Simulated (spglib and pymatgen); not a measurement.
Cu3Te2: one structure

Space group P4mm (No. 99); a = 4.049 Å, b = 4.049 Å, c = 5.963 Å, α = 90.00°, β = 90.00°, γ = 90.00°

```
atom  site  symmetry       x       y       z
----  ----  --------  ------  ------  ------
Cu      2c      2mm.  0.0000  0.5000  0.9935
Cu      1a       4mm  0.0000  0.0000  0.2721
Te      1a       4mm  0.0000  0.0000  0.7211
Te      1b       4mm  0.5000  0.5000  0.2898
```

Task: List the strongest reflections for Cu Kα radiation (λ = 1.54184 Å).

Result: Simulated powder pattern, Cu Kα, λ = 1.54184 Å (kinematic, ideal powder, no thermal factors, no anomalous dispersion; the 30 strongest lines at most, above 1 %, up to 2θ = 90°):

| 2θ (°) | I/Imax (%) | hkl |
|---|---|---|
| 14.86 | 20 | (001) |
| 21.95 | 8.3 | (100) |
| 26.61 | 63 | (101) |
| 29.97 | 9.8 | (002) |
| 31.24 | 22 | (110) |
| 34.76 | 48 | (111) |
| 37.46 | 11 | (102) |
| 43.84 | 100 | (112) |
| 44.77 | 53 | (200) |
| 45.64 | 12 | (003) |
| 47.43 | 4.0 | (201) |
| 51.20 | 6.1 | (103) |
| 52.84 | 19 | (211) |
| 54.81 | 7.1 | (202) |
| 59.75 | 5.3 | (212) |
| 62.28 | 5.8 | (004) |
| 65.17 | 16 | (220) |
| 65.85 | 16 | (203) |
| 66.88 | 4.5 | (104) |
| 70.33 | 4.9 | (213) |
| 71.70 | 3.9 | (301) |
| 73.37 | 3.1 | (222) |
| 74.05 | 3.7 | (310) |
| 76.03 | 8.7 | (311) |
| 79.91 | 11 | (204) |
| 81.88 | 30 | (312) |
| 83.16 | 7.9 | (223) |
| 84.11 | 4.9 | (214) |
| 88.63 | 4.7 | (321) |
| 88.89 | 11 | (115) |

The structure is the DFT-relaxed one (GGA, GGA+U or r2SCAN) of Materials Project entry mp-1225676. Analysis: spglib and pymatgen, 0.01 Å.
